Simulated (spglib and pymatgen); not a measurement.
**TbAl₂Ni in Cmcm**

```cif
data_Al8Ni4Tb4
_chemical_formula_sum 'Tb4 Al8 Ni4'
_space_group_name_H-M_alt 'Cmcm'
_space_group_IT_number 63
_space_group_name_Hall '-C 2c 2'
_cell_length_a 4.02017
_cell_length_b 10.33360
_cell_length_c 6.85246
_cell_angle_alpha 90.000
_cell_angle_beta 90.000
_cell_angle_gamma 90.000
loop_
_space_group_symop_operation_xyz
  'x, y, z'
  '-x, -y, -z'
  '-x, -y, z+1/2'
  'x, y, -z+1/2'
  'x, -y, -z'
  '-x, y, z'
  '-x, y, -z+1/2'
  'x, -y, z+1/2'
  'x+1/2, y+1/2, z'
  '-x+1/2, -y+1/2, -z'
  '-x+1/2, -y+1/2, z+1/2'
  'x+1/2, y+1/2, -z+1/2'
  'x+1/2, -y+1/2, -z'
  '-x+1/2, y+1/2, z'
  '-x+1/2, y+1/2, -z+1/2'
  'x+1/2, -y+1/2, z+1/2'
loop_
_atom_site_label
_atom_site_type_symbol
_atom_site_symmetry_multiplicity
_atom_site_Wyckoff_symbol
_atom_site_fract_x
_atom_site_fract_y
_atom_site_fract_z
_atom_site_occupancy
Tb1 Tb 4 c 0.00000 0.05847 0.75000 1
Al1 Al 8 f 0.00000 0.66249 0.05540 1
Ni1 Ni 4 c 0.00000 0.21628 0.25000 1
```

**Question.** What layers does a cut along (100) meet, and what is the surface unit cell?

**Answer.** Surface mesh 6.852 Å × 10.334 Å, angle 90.0°, area 70.81 Å². The stacking repeats (up to a lateral shift) every 2.010 Å. Layers (atoms within 0.1 Å grouped), per mesh:

| layer | height (Å) | atoms | gap to next (Å) |
|---|---|---|---|
| 1 | 0.00 | Al4 Ni2 Tb2 | 2.01 |

The structure is the DFT-relaxed one (GGA, GGA+U or r2SCAN) of Materials Project entry mp-16516. Worked out with spglib and pymatgen to 0.01 Å.
